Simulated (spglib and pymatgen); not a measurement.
# YCo$_{3}$: a form to analyse

Input:

```xyz
12
Lattice="2.4971 1.4417 8.1261 -2.4971 1.4417 8.1261 0.0000 -2.8834 8.1261" Properties=species:S:1:pos:R:3 pbc="T T T"
Y      0.0000     0.0000     3.4054
Y      0.0000     0.0000    20.9729
Y      2.4971     1.4417     8.1261
Co    -1.2570    -0.7258    10.1015
Co     1.2570     0.7258    14.2768
Co     1.2570    -0.7258    10.1015
Co    -1.2570     0.7258    14.2768
Co     0.0000     1.4515    10.1015
Co     0.0000    -1.4515    14.2768
Co     0.0000     0.0000    12.1891
Co     0.0000     0.0000    16.2182
Co     0.0000     0.0000     8.1601
```

Task: What is the symmetry of this crystal? Give space group, standard cell and sites.

Result: Trigonal, point group -3m, Pearson symbol hR12; the primitive cell holds 12 atoms. Sites, in one of the equivalent choices of origin:

Space group R-3m, hexagonal axes (No. 166); a = b = 4.9941 Å, c = 24.3783 Å, α = β = 90.00°, γ = 120.00°

```tsv
atom	site	symmetry	x	y	z
Y	6c	3m	0.0000	0.0000	0.1397
Y	3a	-3m	0.0000	0.0000	0.0000
Co	18h	.m	0.5011	0.0023	0.0810
Co	3b	-3m	0.0000	0.0000	0.5000
Co	6c	3m	0.0000	0.0000	0.3347
```

Coordinates from mp-2588 of the Materials Project (computed, not measured). (spglib and pymatgen; tolerance 0.01 Å.)
